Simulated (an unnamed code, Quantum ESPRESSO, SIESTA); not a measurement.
## Code comparison for Mo2N (P1, 3 atoms in the cell)

Self-consistent single point, at a second geometry (lattice scaled by 0.98). First geometry:

```
Mo2N
1.0
    1.44078     0.83183     5.00210
   -1.44078     0.83183     5.00210
    0.00000    -1.66367     5.00210
Mo N
2 1
Direct
  0.21572   0.24525   0.26596
  0.78565   0.74034   0.75032
  0.99863   0.01441   0.98372
```

Shared settings, as the unnamed code writes them: kpoints.mp_grid.grid = 7 7 7; scf.occupations.method = fermi_dirac; scf.occupations.width = 0.05 eV. Potentials and cutoffs stand in the table.

```
code                                                                                                                                      model  ΔF from the first geometry (meV/atom)  pressure (GPa)  largest force (eV/Å)       cutoff
----------------  -----------------------------------------------------------------------------------------------------------------------------  -------------------------------------  --------------  --------------------  -----------
SIESTA            GGA PBEsol, numerical atomic orbitals DZP, PseudoDojo PBEsol standard norm-conserving potentials (rewritten from UPF to PSML)                                   32.0           19.18                 0.974  grid 400 Ry
Quantum ESPRESSO                                                                           PBEsol, GBRV 1.5 ultrasoft (PBESOL) pseudopotentials                                   14.0           14.17                 0.918        40 Ry
unnamed                                                                                                         PBEsol, PAW files made with PBE                                   15.7           14.65                 0.921       420 eV
```

Size of the force on each atom (eV/Å): Sizes of forces hide their directions.

```
code                Mo1    Mo2     N3
----------------  -----  -----  -----
SIESTA            0.822  0.759  0.974
Quantum ESPRESSO  0.761  0.911  0.918
unnamed           0.763  0.912  0.921
```

On the unnamed code's run: spin polarisation is off; with an odd number of electrons in the cell that forces a metal, and a magnetic state may lie lower.

The spread over the programs that give each value: ΔF from the first geometry within 18.0 meV/atom; pressure within 5.01 GPa; largest force within 0.056 eV/Å.

SIESTA uses small atom-centred bases, whose incompleteness enters pressures, forces and empty levels differently from a plane-wave cutoff. The unnamed code's pressure is given at a fixed set of plane waves, as the other plane-wave codes print theirs; with its correction for the finite basis it is 14.82 GPa. In the pressure, SIESTA (by 4.77) lies more than 1 GPa from the median of the plane-wave programs. In the force vectors, SIESTA (by 0.328) lies more than 0.08 eV/Å from the median of the plane-wave programs.

The starting cell comes from a database of computed structures (which also holds hypothetical and non-ambient phases and stackings), without a prior relaxation at this level. Its atoms were displaced at random from the sites of space group no. 166. For this run, on top of that: lattice scaled by 0.98.

Keys are those of the unnamed code.
